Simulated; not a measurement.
# Decaying states in the gap of LaMgTiInO6

A new crystal, LaMgTiInO6: structure, gap and complex bands. It is built by putting In for part of the La in the La2MgTiO6 structure of space group R-3, with the volume rescaled by atomic radii. The parent structure comes from the Materials Project.

Program: an electronic-structure code. Level of theory: LDA DFT, plane waves, PAW files, in the first sound run; inputs show where later runs differ. Results are calculated unless marked as measured.

The structure was built from a prototype and need not be the compound's stable phase.

## 1. The structure

The structure is trigonal, space group R3 (No. 146). The conventional cell has a = 5.402 Å, b = 5.402 Å, c = 13.022 Å, α = 90.00°, β = 90.00°, γ = 120.00°. Nearest to La lie 9 O at 2.30 to 2.72 Å. Nearest to In lie 9 O at 2.30 to 2.72 Å. Mg has 6 O at 1.99 Å nearest. Nearest to Ti lie 6 O at 1.89 Å. Nearest to O lie 1 Ti at 1.89 Å and 1 Mg at 1.99 Å and 1 La at 2.30 Å and 2 In at 2.68 to 2.72 Å. O has 1 Ti at 1.89 Å and 1 Mg at 1.99 Å and 1 In at 2.30 Å and 2 La at 2.68 to 2.72 Å nearest. It derives from La2MgTiO6. In for part of the La in the La2MgTiO6 structure of space group R-3. Farther neighbours and most contacts between anions are not listed.

## 2. Cell and atoms at rest

The substituted atoms don't fit the parent's cell, so cell and atoms relax together. A small smearing keeps the run stable in case the gap closes on the way.

The input, input.yaml:

```yaml
crystal:
  lattice:
    - [2.7008014466, 1.5593084422, 4.3407312051]
    - [-2.7008014466, 1.5593084422, 4.3407312051]
    - [0.0, -3.1186168844, 4.3407312051]
  atoms:
    - { symbol: La, position: [0.750394, 0.750394, 0.750394] }
    - { symbol: In, position: [0.249606, 0.249606, 0.249606] }
    - { symbol: Mg, position: [0.5, 0.5, 0.5] }
    - { symbol: Ti, position: [0.0, 0.0, 0.0] }
    - { symbol: O, position: [0.759299, 0.317096, 0.170066] }
    - { symbol: O, position: [0.170066, 0.759299, 0.317096] }
    - { symbol: O, position: [0.317096, 0.170066, 0.759299] }
    - { symbol: O, position: [0.240701, 0.682904, 0.829934] }
    - { symbol: O, position: [0.682904, 0.829934, 0.240701] }
    - { symbol: O, position: [0.829934, 0.240701, 0.682904] }
kpoints:
  mp_grid: { grid: [6, 6, 6] }
scf:
  occupations: { method: gaussian, width: 0.03 }
hamiltonian:
  xc: lda
output:
  forces: true
  stress: true
relax:
  f_tol: 0.02
  max_steps: 60
  cell: {}
```

Started as:

```sh
$ dft run input.yaml --threads 2 --pin off --max-ram 4096MiB --backend cpu --events-out ev --progress --plain --runs-dir out
```

Numbers of over 12 decimals in the logs are rounded to 6 here.

Log:

```text
Engine: dft, aarch64-unknown-linux-gnu
Pseudopotentials: kind: paw
Pseudopotential: La, paw, valence charge 11, recommended cutoff 420 eV (normal), La.paw
Pseudopotential: In, paw, valence charge 13, recommended cutoff 420 eV (normal), In.paw
Pseudopotential: Mg, paw, valence charge 10, recommended cutoff 420 eV (normal), Mg.paw
Pseudopotential: Ti, paw, valence charge 12, recommended cutoff 420 eV (normal), Ti.paw
Pseudopotential: O, paw, valence charge 6, recommended cutoff 420 eV (normal), O.paw
Functional definition: SPW92
  exchange = slater_x
  correlation = pw_c
Crystal: 10 atoms, lattice volume = 109.683 Å³
Basis set: ecut = 420 eV, 2109 PW (Γ)
Bands: 51, of which v1, the nominal top of the filled ones, is band 41 counted from 1 (40 counted from 0)
Symmetry: 3 space group operations
Space group: R3 (ITA 146), of the structure as read, at distance tolerance 4.8e-5 Å
k-points: 40 of 216 (time reversal used)
Non-local potential: La, projectors of the file, l = 0: 3, l = 1: 2, l = 2: 2, l = 3: 3
Non-local potential: In, projectors of the file, l = 0: 2, l = 1: 2, l = 2: 2, l = 3: 2
Non-local potential: Mg, projectors of the file, l = 0: 3, l = 1: 2, l = 2: 1
Non-local potential: Ti, projectors of the file, l = 0: 3, l = 1: 2, l = 2: 3, l = 3: 1
Non-local potential: O, projectors of the file, l = 0: 2, l = 1: 2, l = 2: 1
PAW form: soft (Blöchl's): semilocal exchange-correlation on the pseudo side does not see the compensation charge
PAW frozen core: La, regenerated for the run's functional, and the local potential with it (the file was generated under x = pbe(κ = 0.804, μ = 0.219515), c = pbe(β = 0.066725))
PAW frozen core: In, regenerated for the run's functional, and the local potential with it (the file was generated under x = pbe(κ = 0.804, μ = 0.219515), c = pbe(β = 0.066725))
PAW frozen core: Mg, regenerated for the run's functional, and the local potential with it (the file was generated under x = pbe(κ = 0.804, μ = 0.219515), c = pbe(β = 0.066725))
PAW frozen core: Ti, regenerated for the run's functional, and the local potential with it (the file was generated under x = pbe(κ = 0.804, μ = 0.219515), c = pbe(β = 0.066725))
PAW frozen core: O, regenerated for the run's functional, and the local potential with it (the file was generated under x = pbe(κ = 0.804, μ = 0.219515), c = pbe(β = 0.066725))
PAW one-centre angular grid: La, 590 points (default); XC on 64 Gauss nodes
PAW one-centre angular grid: In, 590 points (default); XC on 64 Gauss nodes
PAW one-centre angular grid: Mg, 110 points (default); XC on 64 Gauss nodes
PAW one-centre angular grid: Ti, 590 points (default); XC on 64 Gauss nodes
PAW one-centre angular grid: O, 110 points (default); XC on 64 Gauss nodes
Initial density: superposition of atomic densities (neutral atoms: chi_scale 0, normalization atom), corrected by the library's trained network
Initial wavefunctions: pseudopotential atomic-orbital guess
Functional: x = slater, c = lda
SCF iter   1: F=—  HF=-19228.742215 eV  |F-HF|=—  |Δ(HF+E_count)|=         —  Δρ=1.94e-2  dr2=3.53e-1  ethr=1.77e-3  ⟨swp⟩=5.0  Hψ=6796  notcnv=0
preconditioner: auto → Resta (q_TF=auto, 2.599 Å⁻¹)  ε∞=6.4  [insulator: Δε(μ)=0.821 eV  Ē_g=12.215 eV  σ=0.030 eV  W_gap=1.00  n_scr=26 (ndim 8)  ℏωp=28.4 eV  f_vac=0.000  D(μ)=0.00/eV (n_scr^D=0)  ε∞_Penn≈6.4]
SCF iter   2: F=—  HF=-19228.653352 eV  |F-HF|=—  |Δ(HF+E_count)|=   8.89e-2  Δρ=5.56e-3  dr2=3.02e-2  ethr=4.31e-4  ⟨swp⟩=2.0  Hψ=3204  notcnv=0  defer=240
SCF iter   3: F=—  HF=-19228.645457 eV  |F-HF|=—  |Δ(HF+E_count)|=   7.90e-3  Δρ=1.84e-3  dr2=3.05e-3  ethr=3.69e-5  ⟨swp⟩=2.0  Hψ=3265  notcnv=0  defer=240
SCF iter   4: F=—  HF=-19228.644537 eV  |F-HF|=—  |Δ(HF+E_count)|=   9.20e-4  Δρ=2.49e-4  dr2=9.34e-5  ethr=3.71e-6  ⟨swp⟩=2.0  Hψ=2843  notcnv=0  defer=240
SCF iter   5: F=—  HF=-19228.644513 eV  |F-HF|=—  |Δ(HF+E_count)|=   2.46e-5  Δρ=9.16e-5  dr2=1.09e-5  ethr=1.14e-7  ⟨swp⟩=2.0  Hψ=3410  notcnv=0  defer=240
SCF iter   6: F=—  HF=-19228.644509 eV  |F-HF|=—  |Δ(HF+E_count)|=   3.64e-6  Δρ=3.07e-5  dr2=1.18e-6  ethr=1.33e-8  ⟨swp⟩=2.0  Hψ=2617  notcnv=0  defer=240
SCF iter   7: F=-19228.644509 eV  HF=-19228.644509 eV  |F-HF|=1.65e-8  |Δ(HF+E_count)|=   2.63e-7  Δρ=7.07e-6  dr2=4.59e-8  ethr=1.22e-10  ⟨swp⟩=4.0  Hψ=8415  notcnv=0
SCF 1 converged in 7 iterations: F = -19228.644509 eV  dr2 = 4.59e-8
  greatest PAW one-centre occupation: 1.001 electrons in one spin orbital (limit 2), on the Mg atom at site 2 (counted from 0), in its partial waves of l = 1
relax step   1: F+E_penalty+E_count = -19228.64450889 eV  Δ(F+E_penalty+E_count) = +0.000e0 eV  max|allowed force component| = 1.986e0 eV/Å  Δτ_max = 0.0000 Å  P = +4.050 GPa  Ω = 109.683 Å³  (7 SCF iters, dr2 threshold 1.00e-7 eV, accepted)
Crystal: 10 atoms, lattice volume = 110.652 Å³
Initial density: handed on by an earlier stage of this run
Initial wavefunctions: those handed on with the density
iter 1 solved again at ethr=1.02e-4 eV; its pass at ethr=3.10e-3 eV (dr2=8.36e-2 eV) is discarded
SCF iter   1: F=—  HF=-19229.333668 eV  |F-HF|=—  |Δ(HF+E_count)|=         —  Δρ=1.38e-2  dr2=8.52e-2  ethr=1.02e-4  ⟨swp⟩=3.0  Hψ=9774  notcnv=0
preconditioner: auto → Resta (q_TF=auto, 2.595 Å⁻¹)  ε∞=6.2  [insulator: Δε(μ)=1.657 eV  Ē_g=12.352 eV  σ=0.030 eV  W_gap=1.00  n_scr=26 (ndim 8)  ℏωp=28.2 eV  f_vac=0.000  D(μ)=0.00/eV (n_scr^D=0)  ε∞_Penn≈6.2]
SCF iter   2: F=—  HF=-19229.320944 eV  |F-HF|=—  |Δ(HF+E_count)|=   1.27e-2  Δρ=7.00e-3  dr2=2.47e-2  ethr=1.02e-4  ⟨swp⟩=2.3  Hψ=3040  notcnv=0
SCF iter   3: F=—  HF=-19229.316467 eV  |F-HF|=—  |Δ(HF+E_count)|=   4.48e-3  Δρ=1.05e-3  dr2=1.22e-3  ethr=3.02e-5  ⟨swp⟩=2.0  Hψ=3087  notcnv=0
SCF iter   4: F=—  HF=-19229.316148 eV  |F-HF|=—  |Δ(HF+E_count)|=   3.19e-4  Δρ=3.14e-4  dr2=1.03e-4  ethr=1.49e-6  ⟨swp⟩=2.0  Hψ=3071  notcnv=0
SCF iter   5: F=—  HF=-19229.316123 eV  |F-HF|=—  |Δ(HF+E_count)|=   2.58e-5  Δρ=6.01e-5  dr2=4.06e-6  ethr=1.25e-7  ⟨swp⟩=2.0  Hψ=3335  notcnv=0
SCF iter   6: F=-19229.316121 eV  HF=-19229.316121 eV  |F-HF|=2.09e-7  |Δ(HF+E_count)|=   1.26e-6  Δρ=1.51e-5  dr2=3.09e-7  ethr=1.22e-9  ⟨swp⟩=5.0  Hψ=7843  notcnv=0
SCF 2 converged in 6 iterations: F = -19229.316121 eV  dr2 = 3.09e-7
relax step   2: F+E_penalty+E_count = -19229.31612105 eV  Δ(F+E_penalty+E_count) = -6.716e-1 eV  max|allowed force component| = 1.230e0 eV/Å  Δτ_max = 0.1354 Å  P = +0.743 GPa  Ω = 110.652 Å³  energy of the carried Pulay correction = -5.325e-3 eV  (6 SCF iters, dr2 threshold 1.00e-6 eV, accepted)
Crystal: 10 atoms, lattice volume = 109.937 Å³
[...]
relax step   9: F+E_penalty+E_count = -19229.68027892 eV  Δ(F+E_penalty+E_count) = -2.802e-2 eV  max|allowed force component| = 1.050e-1 eV/Å  Δτ_max = 0.0526 Å  P = -0.653 GPa  Ω = 113.493 Å³  energy of the carried Pulay correction = -2.067e-2 eV  (6 SCF iters, dr2 threshold 1.00e-6 eV, accepted)
relax step  10: F+E_penalty+E_count = -19229.68653470 eV  Δ(F+E_penalty+E_count) = -6.256e-3 eV  max|allowed force component| = 3.112e-2 eV/Å  Δτ_max = 0.0225 Å  P = +0.259 GPa  Ω = 113.145 Å³  energy of the carried Pulay correction = -1.882e-2 eV  (6 SCF iters, dr2 threshold 1.00e-6 eV, accepted)
relax step  11: F+E_penalty+E_count = -19229.68565338 eV  Δ(F+E_penalty+E_count) = +8.813e-4 eV  max|allowed force component| = 5.749e-2 eV/Å  Δτ_max = 0.0054 Å  P = +0.003 GPa  Ω = 113.284 Å³  energy of the carried Pulay correction = -1.956e-2 eV  (6 SCF iters, dr2 threshold 2.15e-7 eV, rejected (line search))
relax step  12: F+E_penalty+E_count = -19229.68597336 eV  Δ(F+E_penalty+E_count) = +5.613e-4 eV  max|allowed force component| = 5.857e-3 eV/Å  Δτ_max = 0.0024 Å  P = +0.007 GPa  Ω = 113.297 Å³  energy of the carried Pulay correction = -1.963e-2 eV  (7 SCF iters, accepted)
relax step  13: F+E_penalty+E_count = -19229.71271202 eV  Δ(F+E_penalty+E_count) = -2.674e-2 eV  max|allowed force component| = 6.230e-3 eV/Å  Δτ_max = 0.0000 Å  P = +0.397 GPa  Ω = 113.297 Å³  stress off target by 6.98e-1 GPa  SCF on the basis re-selected at this cell (its energy is not comparable with the rows above)  (7 SCF iters)
relax step  14: F+E_penalty+E_count = -19229.71162685 eV  Δ(F+E_penalty+E_count) = +1.085e-3 eV  max|allowed force component| = 1.602e-2 eV/Å  Δτ_max = 0.0051 Å  P = +0.012 GPa  Ω = 113.599 Å³  energy of the carried Pulay correction = -1.714e-3 eV  (6 SCF iters, dr2 threshold 1.00e-6 eV, accepted)
relax step  15: F+E_penalty+E_count = -19229.71167247 eV  Δ(F+E_penalty+E_count) = -4.562e-5 eV  max|allowed force component| = 5.596e-3 eV/Å  Δτ_max = 0.0012 Å  P = -0.007 GPa  Ω = 113.612 Å³  energy of the carried Pulay correction = -1.783e-3 eV  (6 SCF iters, dr2 threshold 6.38e-8 eV, accepted)
iter 1 solved again at ethr=4.97e-8 eV; its pass at ethr=3.10e-3 eV (dr2=4.08e-5 eV) is discarded
SCF iter   1: F=—  HF=-19229.713806 eV  |F-HF|=—  |Δ(HF+E_count)|=         —  Δρ=7.43e-5  dr2=3.79e-7  ethr=4.97e-8  ⟨swp⟩=4.0  Hψ=13976  notcnv=0
preconditioner: auto → Resta (q_TF=auto, 2.584 Å⁻¹)  ε∞=6.2  [insulator: Δε(μ)=2.936 eV  Ē_g=12.187 eV  σ=0.030 eV  W_gap=1.00  n_scr=26 (ndim 8)  ℏωp=27.9 eV  f_vac=0.000  D(μ)=0.00/eV (n_scr^D=0)  ε∞_Penn≈6.2]
SCF iter   2: F=—  HF=-19229.713806 eV  |F-HF|=—  |Δ(HF+E_count)|=   4.14e-7  Δρ=3.70e-5  dr2=8.23e-8  ethr=4.62e-10  ⟨swp⟩=2.0  Hψ=3620  notcnv=0
SCF iter   3: F=—  HF=-19229.713807 eV  |F-HF|=—  |Δ(HF+E_count)|=   7.47e-7  Δρ=6.80e-6  dr2=3.30e-9  ethr=1.00e-10  ⟨swp⟩=1.0  Hψ=2041  notcnv=0
iter 4 did not close the SCF: its close was put off for the readings that it lacked (scf_convergence_deferred on its scf_iter line)
SCF iter   4: F=-19229.713807 eV  HF=-19229.713807 eV  |F-HF|=0.00e0  |Δ(HF+E_count)|=   2.34e-8  Δρ=3.12e-7  dr2=4.70e-11  ethr=4.02e-12  ⟨swp⟩=2.0  Hψ=2973  notcnv=0
iter 5 did not close the SCF: its close was put off for the readings that it lacked (scf_convergence_deferred on its scf_iter line)
SCF iter   5: F=-19229.713807 eV  HF=-19229.713807 eV  |F-HF|=0.00e0  |Δ(HF+E_count)|=  2.18e-11  Δρ=1.06e-7  dr2=8.98e-12  ethr=1.00e-12  ⟨swp⟩=1.1  Hψ=2046  notcnv=0
iter 6 did not close the SCF: its close was put off for the readings that it lacked (scf_convergence_deferred on its scf_iter line)
SCF iter   6: F=-19229.713807 eV  HF=-19229.713807 eV  |F-HF|=7.28e-12  |Δ(HF+E_count)|=    0.00e0  Δρ=2.04e-8  dr2=6.49e-13  ethr=1.00e-12  ⟨swp⟩=1.0  Hψ=2040  notcnv=0
iter 7 did not close the SCF: its close was put off for the readings that it lacked (scf_convergence_deferred on its scf_iter line)
SCF iter   7: F=-19229.713807 eV  HF=-19229.713807 eV  |F-HF|=3.64e-12  |Δ(HF+E_count)|=  3.64e-12  Δρ=7.30e-9  dr2=5.18e-14  ethr=1.00e-12  ⟨swp⟩=1.0  Hψ=2040  notcnv=0
SCF iter   8: F=-19229.713807 eV  HF=-19229.713807 eV  |F-HF|=7.28e-12  |Δ(HF+E_count)|=  3.64e-12  Δρ=1.61e-9  dr2=3.17e-15  ethr=1.00e-12  ⟨swp⟩=2.0  Hψ=5455  notcnv=0
SCF 16 converged in 8 iterations: F = -19229.713807 eV  dr2 = 3.17e-15
relax step  16: F+E_penalty+E_count = -19229.71380725 eV  Δ(F+E_penalty+E_count) = -2.135e-3 eV  max|allowed force component| = 5.617e-3 eV/Å  Δτ_max = 0.0000 Å  P = +0.002 GPa  Ω = 113.612 Å³  stress off target by 2.17e-2 GPa  SCF on the basis re-selected at this cell (its energy is not comparable with the rows above)  (8 SCF iters)
basis re-selected at this cell: Δ(F+E_penalty+E_count) = -2.135e-3 eV, ΔP = +0.009 GPa vs the last step (what re-selecting the basis moved, of the pressure what is left beyond the Pulay correction that the steps carried, after the strain that the cell walked since its last selection, with what the two solves' SCF thresholds leave and, on support functions, any second-order correction that the steps lacked; it is no m [...]
SCF converged after 8 iterations
Free energy (F): -19229.713807 eV
Harris-Foulkes:  -19229.713807 eV  (|F-HF|=7.28e-12)
Internal energy: -19229.713807 eV  (E = F + TS)
E sigma→0 (E₀):  -19229.713807 eV
Fermi energy:    11.373512 eV
--- Per-component energies (eV) ---
  E_band       = -401.140668
  E_kinetic    = 1844.822187
  E_local      = -5332.803744  (includes V_loc(G=0)·N_el)
  E_nonlocal   = 875.931181
  E_hartree    = 1990.915270
  E_xc         = -917.970573
  E_vxc        = -974.802208  (∫ρ·V_xc dr)
  E_paw        = -11416.137162  (= ΣΔE_a)
  E_vpaw       = -796.133923  (= ΣTr[D̂ρ^β])
  E_aug_tail   = 0.015300  (compensation charges beyond the density's cutoff)
  E_ewald      = -6276.151478
  E_core_change = 1.665211  (= ΣΔE_core)
  E_smearing   = -0.000000  (= −TS)
  E_closure    = 0.000000  (closes the sum)
  Σ components = -19229.713807   (vs F -19229.713807, Δ=0.00e0)
--- Forces (eV/Å), atoms counted from 1 ---
  atom   1  La    -0.00000000     0.00000000    -0.00053044
  atom   2  In    -0.00000000    -0.00000000    -0.00149822
  atom   3  Mg    -0.00000000    -0.00000000    -0.00218255
  atom   4  Ti     0.00000000     0.00000000    -0.00141952
  atom   5  O      0.00064613    -0.00032763    -0.00373970
  atom   6  O     -0.00003933     0.00072338    -0.00373970
  atom   7  O     -0.00060680    -0.00039575    -0.00373970
  atom   8  O     -0.00438321    -0.00341559     0.00561677
  atom   9  O     -0.00076638     0.00550377     0.00561677
  atom  10  O      0.00514959    -0.00208818     0.00561677
  max |Σ_I F_I| component: 4.80e-7 eV/Å
--- Stress (GPa, compression-positive) ---
       -0.008138      -0.000000      -0.000000
        0.000000      -0.008138      -0.000000
       -0.000000      -0.000000       0.021692
  P = ⅓ Tr σ = 0.0018 GPa (0.018 kbar)
--- Relaxed structure (14 steps of the walk, 12 accepted, 2 SCFs on fresh bases) ---
  F+E_penalty+E_count = -19229.71380725 eV   max|allowed force component| = 5.617e-3 eV/Å   (the final SCF, on the basis selected at the relaxed cell)
  cell:  # Å, volume = 113.6116 Å³
    - [2.703939, 1.561120, 4.485783]
    - [-2.703939, 1.561120, 4.485783]
    - [-4.107893782709415e-17, -3.122240, 4.485783]
  atoms:
    - { symbol: La, position: [0.743377, 0.743377, 0.743377] }
    - { symbol: In, position: [0.216633, 0.216633, 0.216633] }
    - { symbol: Mg, position: [0.499766, 0.499766, 0.499766] }
    - { symbol: Ti, position: [-0.00211484, -0.00211484, -0.00211484] }
    - { symbol: O, position: [0.780241, 0.322400, 0.169315] }
    - { symbol: O, position: [0.169315, 0.780241, 0.322400] }
    - { symbol: O, position: [0.322400, 0.169315, 0.780241] }
    - { symbol: O, position: [0.248548, 0.643079, 0.878755] }
    - { symbol: O, position: [0.643079, 0.878755, 0.248548] }
    - { symbol: O, position: [0.878755, 0.248548, 0.643079] }
```

Wall time 2.5 min (2 threads of Arm Neoverse V2, shared host); peak memory 0.52 GiB.

Relaxation path:

```
step  energy less that of the first step (eV)  largest force component (eV/Å)  pressure (GPa)  volume (Å³)
   1                                   0.0000                          1.9864            4.05       109.68
   2                                  -0.6716                          1.2303            0.74       110.65
   3                                  -0.6084                          1.9700            7.19       109.94
   4                                  -0.8848                          0.3737           -1.29       112.53
   5                                  -0.9443                          0.4937            1.13       111.94
   6                                  -0.9664                          0.6692            1.21       112.04
   7                                  -0.9844                          1.0198            1.35       112.88
   8                                  -1.0077                          0.6028            0.46       112.93
   9                                  -1.0358                          0.1050           -0.65       113.49
  10                                  -1.0420                          0.0311            0.26       113.15
  11                                  -1.0411                          0.0575            0.00       113.28
  12                                  -1.0415                          0.0059            0.01       113.30
 13*                                  -1.0682                          0.0062            0.40       113.30
  14                                  -1.0671                          0.0160            0.01       113.60
  15                                  -1.0672                          0.0056           -0.01       113.61
 16*                                  -1.0693                          0.0056            0.00       113.61
```

Relaxation steps marked * repeat the geometry before them on a plane-wave basis chosen anew for their cell, so energy and pressure can jump there. Relaxation steps 3, 11 were tried and not accepted.

Forces are held to the 3 operations that the run works with; a distortion that breaks them can't arise in this run.

```
conventional cell, symmetrised  before   after  change
                         a (Å)   5.402   5.408  +0.1 %
                         b (Å)   5.402   5.408  +0.1 %
                         c (Å)  13.022  13.457  +3.3 %
              volume (Å³/atom)   10.97   11.36  +3.6 %
```

The atoms that moved most (Å, as changes of fractional coordinates times the final cell):

```
atom      dx      dy      dz  length
 In2   0.000   0.000  -0.444   0.444
  O9  -0.240  -0.010   0.076   0.252
  O8   0.129  -0.202   0.076   0.252
 O10   0.111   0.213   0.076   0.252
  O6  -0.059   0.015   0.114   0.129
  O5   0.042   0.043   0.114   0.129
  O7   0.016  -0.058   0.114   0.129
 La1   0.000   0.000  -0.094   0.094
```

This step gave:

```yaml
free_energy: -19229.7138 eV
fermi_energy: 11.37 eV
pressure: 0.001805 GPa
```

The largest force component on a free atom ends at 0.0056 eV/Å.

[end of part 1 of 3]

[Logs are printed without paths, hosts, clocks, repeated set-up lines and the standing remarks that a program may print on its own settings, such as how far it seeks lower states.]

[Hosts, paths, dates, database ids (printed as entryN), source tags and the programs' standing remarks are cut or masked in the printed files.]

[New means built here by substitution; the compound itself may be known and measured.]
